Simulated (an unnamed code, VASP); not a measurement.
# HfTe: VASP beside the unnamed code

Aim: how closely do two programs agree when they are given the same cell, functional and k mesh? The cell is generated by rule, not measured, and may not be a known phase. The two relaxations start from unlike cells of this crystal (the structure described is the unnamed code's start), so only their ends are compared.

Main program and level: unnamed code; plane waves, with VASP 6.6.1 beside it; PBEsol.

The structure was built from a prototype and need not be the compound's stable phase.

### Step 1. Set-up

The structure is cubic, space group Fm-3m (No. 225). The conventional cell has a = 5.068 Å, b = 5.068 Å, c = 5.068 Å, α = 90.00°, β = 90.00°, γ = 90.00°. Nearest to Hf lie 6 Te at 2.53 Å. Nearest to Te lie 6 Hf at 2.53 Å. Farther neighbours and most contacts between anions are not listed.

### Step 2. VASP: relaxation of cell and atoms, PBEsol

The relaxed volume is the usual yardstick between codes: in a stiff, nearly cubic crystal its relative difference is about their pressure difference at one cell divided by the bulk modulus.

Lines of VASP's logs that name or quote its potential files are left out.

File INCAR:

```
SYSTEM = HfTe
PREC = Accurate
ENCUT = 500
EDIFF = 1E-07
NELM = 120
ISMEAR = 0
SIGMA = 0.1
LREAL = .FALSE.
ALGO = Normal
GGA = PS
NBANDS = 14
LASPH = .TRUE.
LORBIT = 11
LWAVE = .FALSE.
LCHARG = .FALSE.
ISIF = 3
IBRION = 2
NSW = 80
EDIFFG = -0.005
GGA_COMPAT = .FALSE.
NELMIN = 4
```

File POSCAR:

```
HfTe
1.0
    0.0000000000      2.8753161607      2.8753161607
    2.8753161607      0.0000000000      2.8753161607
    2.8753161607      2.8753161607      0.0000000000
Hf Te
1 1
Direct
    0.0000000000      0.0000000000      0.0000000000
    0.5000000000      0.5000000000      0.5000000000
```

File KPOINTS:

```
Automatic mesh
0
Gamma
6 6 6
0 0 0
```

Potentials, in the order of the species: Hf_pv and Te (PBE family, release 64).

Launch:

```bash
> mpirun -np 1 vasp_std
```

Numbers of over 12 decimals in the logs are rounded to 6 here.

What it wrote:

```text
[banner, memory and clock lines left out]
running    1 mpi-ranks, on    1 nodes
 distrk:  each k-point on    1 cores,    1 groups
 distr:  one band on    1 cores,    1 groups

 POSCAR found type information on POSCAR HfTe
 POSCAR found :  2 types and       2 ions
|                                                                             |
|               ----> ADVICE to this user running VASP <----                  |
|                                                                             |
|     You enforced a specific xc type in the INCAR file but a different       |
|     [... a line on the potential file left out ...]
|     I HOPE YOU KNOW WHAT YOU ARE DOING!                                     |
|                                                                             |

 LDA part: xc-table for (Slater+PW92), standard interpolation
 POSCAR, INCAR and KPOINTS ok, starting setup
 FFT: planning ... GRIDC
 FFT: planning ... GRID_SOFT
 FFT: planning ... GRID
 WAVECAR not read
 entering main loop
       N       E                     dE             d eps       ncg     rms          rms(c)
DAV:   1     0.436385453037E+02    0.43639E+02   -0.74374E+03   448   0.979E+02
DAV:   2    -0.126968525870E+02   -0.56335E+02   -0.52896E+02   598   0.197E+02
DAV:   3    -0.149781305145E+02   -0.22813E+01   -0.22514E+01   550   0.306E+01
DAV:   4    -0.150051445698E+02   -0.27014E-01   -0.26986E-01   580   0.413E+00
DAV:   5    -0.150055868942E+02   -0.44232E-03   -0.44226E-03   576   0.470E-01    0.326E+01
DAV:   6    -0.145556132990E+02    0.44997E+00   -0.77403E-01   496   0.508E+00    0.216E+01
DAV:   7    -0.145248738865E+02    0.30739E-01   -0.37990E-01   526   0.368E+00    0.227E+00
DAV:   8    -0.145053353810E+02    0.19539E-01   -0.80021E-02   484   0.176E+00    0.330E-01
DAV:   9    -0.145053393435E+02   -0.39625E-05   -0.34756E-03   520   0.437E-01    0.146E-01
DAV:  10    -0.145053465552E+02   -0.72117E-05   -0.15478E-04   616   0.727E-02    0.827E-02
DAV:  11    -0.145053468127E+02   -0.25751E-06   -0.50791E-05   514   0.447E-02    0.390E-02
DAV:  12    -0.145053430506E+02    0.37622E-05   -0.94595E-06   550   0.203E-02    0.291E-03
DAV:  13    -0.145053428652E+02    0.18538E-06   -0.70320E-07   516   0.605E-03    0.200E-03
DAV:  14    -0.145053428635E+02    0.17153E-08   -0.37606E-08   332   0.140E-03
   1 F= -.14505343E+02 E0= -.14504325E+02  d E =-.145053E+02
 curvature:   0.00 expect dE= 0.000E+00 dE for cont linesearch  0.000E+00
 trial: gam= 0.00000 g(F)=  0.228E-60 g(S)=  0.761E-05 ort = 0.000E+00 (trialstep = 0.100E+01)
 search vector abs. value=  0.761E-05
 bond charge predicted
       N       E                     dE             d eps       ncg     rms          rms(c)
DAV:   1    -0.145053751554E+02   -0.32290E-04   -0.71737E-04   472   0.190E-01    0.498E-02
DAV:   2    -0.145053497011E+02    0.25454E-04   -0.36166E-05   472   0.448E-02    0.246E-02
DAV:   3    -0.145053415745E+02    0.81265E-05   -0.20650E-05   498   0.300E-02    0.193E-02
DAV:   4    -0.145053413773E+02    0.19724E-06   -0.31036E-07   532   0.416E-03    0.144E-02
DAV:   5    -0.145053410712E+02    0.30612E-06   -0.14994E-07   454   0.190E-03    0.262E-03
DAV:   6    -0.145053410095E+02    0.61658E-07   -0.12433E-08   254   0.699E-04
   2 F= -.14505341E+02 E0= -.14504312E+02  d E =0.185392E-05
 trial-energy change:    0.000002  1 .order    0.000001   -0.000008    0.000009
 step:   0.3692(harm=  0.4466)  dis= 0.00000  next Energy=   -14.505344 (dE=-0.136E-05)
 bond charge predicted
       N       E                     dE             d eps       ncg     rms          rms(c)
DAV:   1    -0.145053569071E+02   -0.15836E-04   -0.28717E-04   460   0.120E-01    0.314E-02
DAV:   2    -0.145053468660E+02    0.10041E-04   -0.14470E-05   460   0.284E-02    0.155E-02
DAV:   3    -0.145053439388E+02    0.29273E-05   -0.82423E-06   498   0.190E-02    0.122E-02
DAV:   4    -0.145053439653E+02   -0.26494E-07   -0.11233E-07   396   0.262E-03
   3 F= -.14505344E+02 E0= -.14504321E+02  d E =-.110182E-05
 curvature:  -0.22 expect dE=-0.560E-08 dE for cont linesearch -0.560E-08
 trial: gam=-0.05458 g(F)=  0.687E-66 g(S)=  0.256E-07 ort = 0.441E-06 (trialstep = 0.874E+00)
 search vector abs. value=  0.186E-09
 reached required accuracy - stopping structural energy minimisation
```

Parts of OUTCAR (step 2):

```text
ion  position               nearest neighbor table
   1  0.000  0.000  0.000-   2 2.88   2 2.88   2 2.88   2 2.88   2 2.88   2 2.88
   2  0.500  0.500  0.500-   1 2.88   1 2.88   1 2.88   1 2.88   1 2.88   1 2.88

  LATTYP: Found a face centered cubic cell.
 ALAT       =     5.7506323214

 Subroutine GETGRP returns: Found 48 space group operations
 (whereof 48 operations were pure point group operations)

The static configuration has the point symmetry O_h .

 Found     16 irreducible k-points:

   k-points           NKPTS =     16   k-points in BZ     NKDIM =     16   number of bands    NBANDS=     14

   dimension x,y,z NGX =    30 NGY =   30 NGZ =   30
   dimension x,y,z NGXF=    60 NGYF=   60 NGZF=   60

   ENCUT  =  500.0 eV  36.75 Ry    6.06 a.u.   7.41  7.41  7.41*2*pi/ulx,y,z

   NELECT =      16.0000    total number of electrons

 k-points in reciprocal lattice and weights: Automatic mesh
   0.00000000  0.00000000  0.00000000       0.005
   0.16666667  0.00000000  0.00000000       0.037
   0.33333333  0.00000000  0.00000000       0.037
   0.50000000  0.00000000  0.00000000       0.019
   0.16666667  0.16666667  0.00000000       0.028
   0.33333333  0.16666667  0.00000000       0.111
   0.50000000  0.16666667  0.00000000       0.111
  -0.33333333  0.16666667  0.00000000       0.111
  -0.16666667  0.16666667  0.00000000       0.056
[...]
-0.33333333  0.33333333  0.16666667       0.111
  -0.33333333  0.50000000  0.16666667       0.056

 average (electrostatic) potential at core
       1 -35.0878       2 -87.2297

 E-fermi :   8.3875

 k-point     1 :       0.0000    0.0000    0.0000
  band No.  band energies     occupation
    ...
      8       7.2443      2.00000
      9       7.2443      2.00000
     10       7.2443      2.00000
     11       7.8629      2.00000
     12       7.8629      2.00000
     13      10.0193      0.00000
     14      13.8479      0.00000

 k-point     2 :       0.1667    0.0000    0.0000
  band No.  band energies     occupation
    ...
      6       5.0185      2.00000
      7       5.0185      2.00000
      8       7.6845      2.00000
      9       7.6845      2.00000
     10       7.7694      2.00000
     11       9.5499      0.00000
     12       9.5499      0.00000
     13      11.8459      0.00000
     14      14.6218      0.00000

 k-point     3 :       0.3333    0.0000    0.0000
  band No.  band energies     occupation
    ...
      4      -4.8999      2.00000
      5       1.6615      2.00000
      6       3.9122      2.00000
      7       3.9122      2.00000
      8       8.3167      1.68360
      9       8.6403      0.00035
     10       8.6403      0.00035
     11      11.8308      0.00000
     12      11.9720      0.00000
     13      11.9720      0.00000
    ...

  Total        0.0005943      0.0005943      0.0005943      0.0000000      0.0000000      0.0000000
  in kB        0.0200220      0.0200220      0.0200220      0.0000000      0.0000000      0.0000000
  external PRESSURE =       0.0200220 kB  Pullay stress =       0.0000000 kB

  energy-cutoff  :      500.00
  volume of cell :       47.56
      direct lattice vectors                 reciprocal lattice vectors
    -0.000000000  2.875578844  2.875578844    -0.173878035  0.173878035  0.173878035
     2.875578844  0.000000000  2.875578844     0.173878035 -0.173878035  0.173878035
     2.875578844  2.875578844 -0.000000000     0.173878035  0.173878035 -0.173878035

 POSITION                                       TOTAL-FORCE (eV/Angst)
 -----------------------------------------------------------------------------------
     -0.00000      0.00000      0.00000         0.000000      0.000000      0.000000
      2.87558      2.87558      2.87558         0.000000      0.000000     -0.000000
 -----------------------------------------------------------------------------------
    total drift:                               -0.000000      0.000000      0.000000

  FREE ENERGIE OF THE ION-ELECTRON SYSTEM (eV)
  ---------------------------------------------------
  free  energy   TOTEN  =       -14.5053439653 eV

  energy  without entropy=      -14.5032987040  energy(sigma->0) =      -14.50432133

 reached required accuracy - stopping structural energy minimisation

 total charge
# of ion       s       p       d       tot
------------------------------------------
    1        0.292   6.273   1.673   8.237
    2        1.330   2.105   0.103   3.538
--------------------------------------------------
tot          1.622   8.378   1.776  11.775

[... 3 further parts left out ...]
```

CONTCAR:

```
HfTe
   1.00000000000000
    -0.0000000000000000    2.8755788439618466    2.8755788439618466
     2.8755788439618466    0.0000000000000000    2.8755788439618466
     2.8755788439618466    2.8755788439618466   -0.0000000000000000
  Hf              Te
     1     1
Direct
     0.0000000000000000    0.0000000000000000    0.0000000000000000
     0.5000000000000000    0.5000000000000000    0.5000000000000000
```

### Step 3. The unnamed code: relaxation of cell and atoms, PBEsol

The unnamed code runs on its default PAW (the set named soft_2) files.

Its own start cell and the same functional, mesh and smearing now go to the unnamed code, which takes its cutoff from its data sets.

File input.yaml:

```yaml
crystal:
  lattice:
    - [0.0, 2.5338, 2.5338]
    - [2.5338, 0.0, 2.5338]
    - [2.5338, 2.5338, 0.0]
  atoms:
    - { symbol: Hf, position: [0.0, 0.0, 0.0] }
    - { symbol: Te, position: [0.5, 0.5, 0.5] }
kpoints:
  mp_grid: { grid: [6, 6, 6] }
hamiltonian:
  xc: pbesol
scf:
  occupations: { method: gaussian, width: 0.1 }
output:
  forces: true
  stress: true
  eigenvalues: true
relax:
  adjacent_minimum: "off"
  f_tol: 0.05
  max_steps: 80
  cell: { stress_tol: 0.5 }
```

Launch:

```bash
> dft run input.yaml --threads 4 --pin off --max-ram 8192MiB --backend cpu --events-out ev --progress --plain --runs-dir out
```

What it wrote:

```text
The last accepted step is kept in <dir> (removed where the run ends without a failure and the disk answers)
Engine: dft, x86_64-unknown-linux-gnu
Pseudopotentials: kind: paw
Pseudopotential: Hf, paw, valence charge 26, recommended cutoff 420 eV (normal), Hf.paw
Pseudopotential: Te, paw, valence charge 16, recommended cutoff 420 eV (normal), Te.paw
Functional definition: PBEsol
  exchange = pbesol_x
  correlation = pbesol_c
Crystal: 2 atoms, lattice volume = 32.535 Å³
Basis set: ecut = 420 eV, 609 PW (Γ), exchange–correlation on 48×48×48 points (8 copies of the dense FFT grid, shifted against one another)
Bands: 26, of which v1, the nominal top of the filled ones, is band 21 counted from 1 (20 counted from 0)
Symmetry: 48 space group operations
Space group: Fm-3m (ITA 225), of the structure as read, at distance tolerance 3.2e-5 Å
k-points: 16 of 216
Non-local potential: Hf, projectors of the file, l = 0: 3, l = 1: 2, l = 2: 2, l = 3: 3
Non-local potential: Te, projectors of the file, l = 0: 2, l = 1: 2, l = 2: 2, l = 3: 2
PAW form: soft (Blöchl's): semilocal exchange-correlation on the pseudo side does not see the compensation charge
PAW frozen core: Hf, regenerated for the run's functional, and the local potential with it (the file was generated under x = pbe(κ = 0.804, μ = 0.219515), c = pbe(β = 0.066725))
PAW frozen core: Te, regenerated for the run's functional, and the local potential with it (the file was generated under x = pbe(κ = 0.804, μ = 0.219515), c = pbe(β = 0.066725))
PAW one-centre angular grid: Hf, 590 points (default); XC on 64 Gauss nodes
PAW one-centre angular grid: Te, 590 points (default); XC on 64 Gauss nodes
Initial density: superposition of atomic densities (neutral atoms: chi_scale 0, normalization atom), corrected by the library's trained network
Initial wavefunctions: pseudopotential atomic-orbital guess
Functional: x = pbesol(κ = 0.804, μ = 0.123457), c = pbesol(β = 0.046)
SCF iter   1: F=—  HF=-22497.064846 eV  |F-HF|=—  |Δ(HF+E_count)|=         —  Δρ=8.31e-3  dr2=2.16e-2  ethr=1.77e-3  ⟨swp⟩=5.2  Hψ=1638  notcnv=0
preconditioner: auto → none  [insulator: Δε(μ)=0.245 eV  Ē_g=23.946 eV  σ=0.100 eV  W_gap=0.60  n_scr=14 (ndim 8)  ℏωp=41.2 eV  f_vac=0.000  D(μ)=1.63/eV (n_scr^D=14)  ε∞_Penn≈4.0]
SCF iter   2: F=—  HF=-22497.059385 eV  |F-HF|=—  |Δ(HF+E_count)|=   5.46e-3  Δρ=3.98e-3  dr2=2.86e-3  ethr=5.13e-5  ⟨swp⟩=2.0  Hψ=865  notcnv=0  defer=9
SCF iter   3: F=—  HF=-22497.058781 eV  |F-HF|=—  |Δ(HF+E_count)|=   6.04e-4  Δρ=1.95e-3  dr2=4.53e-4  ethr=6.81e-6  ⟨swp⟩=2.0  Hψ=750  notcnv=0  defer=9
SCF iter   4: F=—  HF=-22497.058806 eV  |F-HF|=—  |Δ(HF+E_count)|=   2.53e-5  Δρ=6.11e-4  dr2=4.97e-5  ethr=1.08e-6  ⟨swp⟩=3.0  Hψ=861  notcnv=0  defer=9
SCF iter   5: F=—  HF=-22497.058798 eV  |F-HF|=—  |Δ(HF+E_count)|=   8.17e-6  Δρ=8.38e-5  dr2=9.01e-7  ethr=1.18e-7  ⟨swp⟩=2.1  Hψ=664  notcnv=0  defer=9
SCF iter   6: F=-22497.058799 eV  HF=-22497.058799 eV  |F-HF|=1.63e-8  |Δ(HF+E_count)|=   6.03e-7  Δρ=1.14e-5  dr2=1.53e-8  ethr=2.38e-10  ⟨swp⟩=7.4  Hψ=1948  notcnv=0
SCF 1 converged in 6 iterations: F = -22497.058799 eV  dr2 = 1.53e-8
  greatest PAW one-centre occupation: 0.999 electrons in one spin orbital (limit 2), on the Te atom at site 1 (counted from 0), in its partial waves of l = 2
relax step   1: F+E_penalty+E_count = -22497.05879859 eV  Δ(F+E_penalty+E_count) = +0.000e0 eV  max|allowed force component| = 8.467e-29 eV/Å  Δτ_max = 0.0000 Å  P = +87.426 GPa  Ω = 32.535 Å³  (6 SCF iters, dr2 threshold 1.00e-7 eV, accepted)
[...]
relax step   5: F+E_penalty+E_count = -22499.97408064 eV  Δ(F+E_penalty+E_count) = -8.981e-3 eV  max|allowed force component| = 1.112e-29 eV/Å  Δτ_max = 0.0000 Å  P = -0.269 GPa  Ω = 47.214 Å³  energy of the carried Pulay correction = -6.354e-3 eV  (5 SCF iters, dr2 threshold 2.00e-7 eV, accepted)
[...]
relax step   6: F+E_penalty+E_count = -22500.00178956 eV  Δ(F+E_penalty+E_count) = -2.771e-2 eV  max|allowed force component| = 8.086e-30 eV/Å  Δτ_max = 0.0000 Å  P = +0.946 GPa  Ω = 47.214 Å³  stress off target by 9.46e-1 GPa  SCF on the basis re-selected at this cell (its energy is not comparable with the rows above)  (6 SCF iters)
[...]
relax step   7: F+E_penalty+E_count = -22500.00294425 eV  Δ(F+E_penalty+E_count) = -1.155e-3 eV  max|allowed force component| = 4.286e-29 eV/Å  Δτ_max = 0.0000 Å  P = +0.158 GPa  Ω = 47.575 Å³  energy of the carried Pulay correction = -8.307e-5 eV  (4 SCF iters, dr2 threshold 2.00e-7 eV, accepted)
[...]
relax step   8: F+E_penalty+E_count = -22500.00300139 eV  Δ(F+E_penalty+E_count) = -5.714e-5 eV  max|allowed force component| = 2.245e-29 eV/Å  Δτ_max = 0.0000 Å  P = +0.157 GPa  Ω = 47.575 Å³  stress off target by 1.57e-1 GPa  SCF on the basis re-selected at this cell (its energy is not comparable with the rows above)  (3 SCF iters)
basis re-selected at this cell: Δ(F+E_penalty+E_count) = -5.714e-5 eV, ΔP = -0.001 GPa vs the last step (what re-selecting the basis moved, of the pressure what is left beyond the Pulay correction that the steps carried, after the strain that the cell walked since its last selection, with what the two solves' SCF thresholds leave and, on support functions, any second-order correction that the steps lacked; it is no m [...]
SCF converged after 3 iterations
Free energy (F): -22500.003001 eV
Harris-Foulkes:  -22500.003001 eV  (|F-HF|=9.28e-10)
Internal energy: -22500.000894 eV  (E = F + TS)
E sigma→0 (E₀):  -22500.001948 eV
Entropy (-TS):   -0.002107 eV (-1.054 meV/atom)
Fermi energy:    17.438692 eV
--- Per-component energies (eV) ---
  E_band       = -214.419374
  E_kinetic    = 607.537010
  E_local      = -6586.022203  (includes V_loc(G=0)·N_el)
  E_nonlocal   = -1546.542620
  E_hartree    = 3320.419302
  E_xc         = -421.778168
  E_vxc        = -371.368222  (∫ρ·V_xc dr)
  E_paw        = -11391.641310  (= ΣΔE_a)
  E_vpaw       = 1041.138395  (= ΣTr[D̂ρ^β])
  E_aug_tail   = -0.000228  (compensation charges beyond the density's cutoff)
  E_ewald      = -6483.598584
  E_core_change = 1.625907  (= ΣΔE_core)
  E_smearing   = -0.002107  (= −TS)
  E_closure    = 0.000000  (closes the sum)
  Σ components = -22500.003001   (vs F -22500.003001, Δ=0.00e0)
--- Forces (eV/Å), atoms counted from 1 ---
  atom   1  Hf     0.00000000    -0.00000000     0.00000000
  atom   2  Te    -0.00000000     0.00000000    -0.00000000
  max |Σ_I F_I| component: 2.52e-29 eV/Å
--- Stress (GPa, compression-positive) ---
        0.157313      -0.000000      -0.000000
       -0.000000       0.157313      -0.000000
       -0.000000      -0.000000       0.157313
  P = ⅓ Tr σ = 0.1573 GPa (1.573 kbar)
--- Band table (eV; the first three rows and the last of 16) ---
  k-point 0: bands = [... 17 lower, 15.3117, 15.3117, 15.3117, 16.2908, 16.2908, 16.2908, 16.9071, 16.9071, ... 1 higher]
  k-point 1: bands = [... 17 lower, 13.1414, 14.0657, 14.0657, 16.7321, 16.7321, 16.8187, 18.5959, 18.5959, ... 1 higher]
  k-point 2: bands = [... 17 lower, 10.7122, 12.9518, 12.9518, 17.3687, 17.6885, 17.6885, 20.8735, 21.0185, ... 1 higher]
  k-point 15: bands = [... 17 lower, 11.5309, 12.1773, 12.3890, 16.4826, 17.5758, 18.6203, 19.2945, 19.4709, ... 1 higher]
--- Relaxed structure (6 steps of the walk, 6 accepted, 2 SCFs on fresh bases) ---
  F+E_penalty+E_count = -22500.00300139 eV   max|allowed force component| = 2.245e-29 eV/Å   (the final SCF, on the basis selected at the relaxed cell)
  cell:  # Å, volume = 47.5755 Å³
    - [0, 2.875970, 2.875970]
    - [2.875970, 0, 2.875970]
    - [2.875970, 2.875970, 0]
  atoms:
    - { symbol: Hf, position: [0, 0, 0] }
    - { symbol: Te, position: [0.500000, 0.500000, 0.500000] }
```

Wall time 2.8 s (4 threads of Intel Xeon Platinum 8375C at 2.90GHz (Ice Lake), shared host); peak memory 0.43 GiB.

### Step 4. Differences

Known differences besides the potentials themselves: the data sets hold 42 valence electrons in the unnamed code (on its default PAW (the set named soft_2) files) and 16 in VASP; the cutoff is 420 eV in the unnamed code and 500 eV in VASP; the unnamed code makes its cores anew for this functional, VASP keeps those of its PBE data sets; the unnamed code adds a Pulay correction to the stress that steers its cell, VASP none. Total energies have different zeros and are not compared.

Compared:

| quantity | unnamed code | VASP | difference |
| --- | --- | --- | --- |
| volume (Å³) | 47.58 | 47.56 | +0.04 % |
| edge a after relaxation, in the typed setting (Å) | 4.067 | 4.067 | +0.01 % |

### Step 5. Summary of results

* difference in volume (relaxation of cell and atoms, PBEsol): 0.041 %

In words: The difference in volume is 0.041 % (relaxation of cell and atoms, PBEsol), within the 1.2 % picked in this series as the mark of a large difference, as far as the stopping tolerances let one tell. The data sets hold unlike numbers of valence electrons (42 in the unnamed code and 16 in VASP), so part of the differences may come from the potentials. Such differences can come from data sets, numerical settings and the points named under the comparisons, not from the functional's error against experiment.

[Lines on the potential files, build, host, timing and source positions are cut from VASP's logs without a mark.]

[Logs are printed without paths, hosts, clocks, repeated set-up lines and the standing remarks that a program may print on its own settings, such as how far it seeks lower states.]

[Hosts, paths, dates, database ids (printed as entryN), source tags and the programs' standing remarks are cut or masked in the printed files.]

[VASP runs that did not converge can be left out without a line of their own.]
